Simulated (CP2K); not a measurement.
A self-consistent single point of Na2S (Fm-3m, 3 atoms in the cell) with CP2K.

Method of the run: PBE, GPW, DZVP-MOLOPT-SR-GTH basis, GTH-PBE potentials (GTH_POTENTIALS) in CP2K.

The change in words: lattice scaled by 0.98. Reference geometry:
```
CELL_PARAMETERS angstrom
      4.71234     0.00000     0.00000
      2.35617     4.08101     0.00000
      2.35617     1.36034     3.84761
ATOMIC_POSITIONS crystal
  Na 0.25000 0.25000 0.25000
  Na 0.75000 0.75000 0.75000
  S  0.00000 0.00000 0.00000
```

Reference input (self-consistent single point, DFT PBE, GPW, DZVP-MOLOPT-SR-GTH basis, GTH-PBE potentials (GTH_POTENTIALS)): CUTOFF = 950 Ry; REL_CUTOFF = 60 Ry; SMEAR/METHOD = FERMI_DIRAC; ELECTRONIC_TEMPERATURE = 232.09 K; KPOINTS/SCHEME = MONKHORST-PACK 6 6 6; GAMMA_CENTERED = T; XC_FUNCTIONAL = PBE; Na/BASIS_SET = DZVP-MOLOPT-SR-GTH-q9; Na/POTENTIAL = GTH-PBE-q9; S/BASIS_SET = DZVP-MOLOPT-SR-GTH-q6; S/POTENTIAL = GTH-PBE-q6; METHOD = GPW. This run's input differs from it in these lines:

```diff
@@ -63,4 +63,4 @@
     &CELL
-      ABC 4.71234300 4.71234347 4.71234322
-      ALPHA_BETA_GAMMA 59.99999983 59.99999453 59.99999626
+      ABC 4.61809600 4.61809561 4.61809619
+      ALPHA_BETA_GAMMA 60.00000644 60.00000137 59.99999719
       PERIODIC XYZ
@@ -68,4 +68,4 @@
     &COORD
-      Na       2.35617175     1.36033625     0.96190300
-      Na       7.06851525     4.08100875     2.88570900
+      Na       2.30904800     1.33312925     0.94266500
+      Na       6.92714400     3.99938775     2.82799500
       S        0.00000000     0.00000000     0.00000000
```

The program printed (abridged):

```
 SCF WAVEFUNCTION OPTIMIZATION

  Step     Update method      Time    Convergence         Total energy    Change
     1 NoMix/Diag. 0.20E+00      -     0.90706445      -106.0161654659 -1.06E+02
     2 Broy./Diag. 0.20E+00      -     0.06843923      -104.8028806343  1.21E+00
     3 Broy./Diag. 0.20E+00      -     0.12741567      -105.4902810921 -6.87E-01
     4 Broy./Diag. 0.20E+00      -     0.01800867      -105.9181874226 -4.28E-01
     5 Broy./Diag. 0.20E+00      -     0.01068490      -105.9844929983 -6.63E-02
     6 Broy./Diag. 0.20E+00      -     0.00242535      -105.9893334173 -4.84E-03
   [... 2 lines left out ...]
     9 Broy./Diag. 0.20E+00      -     0.00007302      -105.9650532988 -1.56E-03
    10 Broy./Diag. 0.20E+00      -     0.00000366      -105.9652771595 -2.24E-04
    11 Broy./Diag. 0.20E+00      -     0.00000274      -105.9652816676 -4.51E-06
    12 Broy./Diag. 0.20E+00      -     0.00000006      -105.9652917662 -1.01E-05
  *** SCF run converged in    12 steps ***

  Overlap energy of the core charge distribution:               0.00000000000000
  Self energy of the core charge distribution:               -278.06486617710846
  Core Hamiltonian energy:                                     74.19819874123627
  Hartree energy:                                             114.62177164687749
  Exchange-correlation energy:                                -16.72039597722129
  Electronic entropic energy:                                  -0.00000000000000
  Fermi energy:                                                 0.10879671200008

  Total energy:                                              -105.96529176621598
  Total energy (extrapolated to T->0):                       -105.96529176621598

                     Mulliken Population Analysis

   [... lines left out ...]

 STRESS| Analytical stress tensor [bar]
 STRESS|                        x                   y                   z
 STRESS|      x        6.76318579756E+03   2.73748586342E+02   1.93569843272E+02
 STRESS|      y        2.73748586342E+02   6.44737477566E+03   1.11735277950E+02
 STRESS|      z        1.93569843272E+02   1.11735277950E+02   6.36819368976E+03
 STRESS| 1/3 Trace                                             6.52625142099E+03
```

The run converged in 12 iterations. Against the reference run the free energy goes down by 2.0 meV/atom, the pressure goes from -1.01 to 0.65 GPa, the largest force moves little (0.002 to 0.000 eV/Å) and the gap on the mesh goes from 2.223 to 2.436 eV.

The starting cell has typed, rounded lattice constants, without a prior relaxation at this level. Its lattice was rescaled by a random factor within 2.5 % of one. For this run, on top of that: lattice scaled by 0.98. Values carry the incompleteness of an atom-centred basis.
